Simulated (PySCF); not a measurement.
Gas-phase reaction: 3 CH₂NH + C₄H₁₀ (isobutane) ⇌ 3 CH₃NH₂ + 2 C₂H₂ (acetylene)

Method: PySCF energies plus ideal-gas RRHO corrections (1 bar). † marks an energy on the PBE0/def2-TZVP geometry and frequencies; other levels use their own. 6-31G* has spherical d functions here. All species are closed-shell singlets. B3LYP is the form with VWN-RPA correlation. CH₂NH: computed as isolated molecules; such fragments, hydroxides, amides, oligomers or adducts are transient or little studied in the gas.

PBE/def2-TZVP† gives ΔH°(298 K) = 290 kJ.

**Question.** What do M06-2X/def2-TZVP†, ωB97X-V/def2-TZVP†, B3LYP/6-31G* give?

**Answer.** M06-2X/def2-TZVP†: 262 kJ; ωB97X-V/def2-TZVP†: 296 kJ; B3LYP/6-31G*: 330 kJ. For scale, ΔH°(298 K) is 290 kJ at this level, 280 kJ at ωB97M-V/def2-TZVP†, and runs from 253 to 330 kJ over the 18 levels computed.
